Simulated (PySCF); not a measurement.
Al2(mu-Cl)2(H)4 (Al₂Cl₂H₄), SMILES [AlH2][Cl].[AlH2][Cl] (of the two monomers; the molecule is their bridged dimer), neutral, multiplicity 1.

Coordinates come from a PBE0-D3(BJ)/def2-SVP optimisation. The isomer is the one that the SMILES or the coordinates give; other isomers of the formula were not compared.

All values below come from PySCF with PBE0-D3(BJ)/def2-SVP.

Frequencies are harmonic and unscaled.

```tsv
mode	ν (cm⁻¹)	IR (km/mol)	moving atoms (share of kinetic energy)
1	39	0.0	Al 41 %, Cl 40 %, H 19 %
2	196	0.0	Cl 53 %, Al 43 %
3	263	0.0	Al 57 %, Cl 43 %
4	356	172.2	Al 53 %, Cl 45 %
5	362	28.2	Al 46 %, Cl 44 %, H 9 %
6	372	0.0	Al 50 %, Cl 47 %
7	435	0.0	H 96 %
8	439	0.0	H 100 %
9	464	0.0	H 89 %, Al 11 %
10	494	110.5	H 84 %, Al 11 %
11	621	0.0	H 94 %
12	714	558.3	H 88 %, Al 12 %
13	735	631.9	H 96 %
14	758	0.0	H 94 %
15	1975	186.1	H 99 %
16	1981	0.0	H 99 %
17	1996	0.0	H 94 %
18	1999	407.6	H 94 %
```
